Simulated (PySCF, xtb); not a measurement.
Si(AsH2)(F)2(Me) (CH5AsF2Si), SMILES C[Si](F)(F)[AsH2].

Harmonic wavenumbers (cm⁻¹) from GFN2-xTB (xtb) at its own minimum, in rising order: 62, 83, 108, 123, 177, 195, 235, 388, 655, 676, 726, 779, 803, 839, 848, 1009, 1370, 1466, 1469, 1908, 1914, 3031, 3034, 3034.

Q: What does B3LYP-D3(BJ)/def2-SVP run with PySCF give at its own minimum? (An estimate is asked for; the answer gives what the named calculation found.)

A: 95, 140, 141, 152, 217, 223, 302, 404, 595, 640, 716, 778, 796, 880, 947, 991, 1278, 1424, 1428, 2169, 2180, 3035, 3130, 3137. Paired by order, the mean absolute difference is 62 cm⁻¹ and the zero-point energies are 35.6 and 36.9 kcal/mol.
